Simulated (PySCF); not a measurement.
Gas-phase reaction: B(CH3)3 + 2 BCl3 → C3H6 (cyclic) + 3 BHCl2

Computed with PySCF and rigid-rotor harmonic-oscillator thermochemistry at 1 bar. † marks an energy on the PBE0/def2-TZVP geometry and frequencies; other levels use their own. MP2 and CCSD(T) freeze the core. 6-31G* has spherical d functions here. All species are closed-shell singlets. B3LYP is the form with VWN-RPA correlation. MP2 isn't extrapolated to the basis-set limit. CCSD(T) isn't extrapolated to the basis-set limit.

```csv
level,"ΔH°(298 K), kJ"
B3LYP/6-31G*,203
CCSD(T)/def2-SVP†,[?]
MP2/def2-TZVPP†,[?]
PBE/def2-SVP,[?]
PBE/def2-TZVP†,[?]
PBE0/def2-QZVP†,226
PBE0/def2-TZVP,226
r2SCAN/def2-TZVP†,238
LDA/def2-TZVP†,259
ωB97X-V/def2-TZVP†,224
```

What belongs in the gaps?


- CCSD(T)/def2-SVP†, ΔH°(298 K), kJ: 217
- MP2/def2-TZVPP†, ΔH°(298 K), kJ: 229
- PBE/def2-SVP, ΔH°(298 K), kJ: 232
- PBE/def2-TZVP†, ΔH°(298 K), kJ: 223
